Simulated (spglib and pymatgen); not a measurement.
**IrF6: a form to analyse**

Space group Pnma (No. 62); a = 9.3012 Å, b = 8.5010 Å, c = 4.9292 Å, α = 90.00°, β = 90.00°, γ = 90.00°

| atom | site | symmetry | x | y | z |
|---|---|---|---|---|---|
| Ir | 4c | .m. | 0.1271 | 0.7500 | 0.4099 |
| F | 8d | 1 | 0.0128 | 0.5956 | 0.2525 |
| F | 8d | 1 | 0.2587 | 0.0953 | 0.0659 |
| F | 4c | .m. | 0.4904 | 0.2500 | 0.2148 |
| F | 4c | .m. | 0.2447 | 0.7500 | 0.1045 |

Primitive lattice vectors (Å):
```
9.3012  0.0000  0.0000
0.0000  8.5010  0.0000
0.0000  0.0000  4.9292
```

Q: Give the reciprocal lattice vectors (with 2π) and the volume of the Brillouin zone.

A: rows in 1/Å:
```
0.6755  0.0000  0.0000
0.0000  0.7391  0.0000
0.0000  0.0000  1.2747
```

Zone volume 0.6364 Å⁻³.

Q: How many irreducible k-points remain of a Γ-centred 4×4×6 mesh, with time reversal?

A: 36 of 96.

Coordinates from mp-560553 of the Materials Project (computed, not measured). By spglib and pymatgen, symprec 0.01 Å.
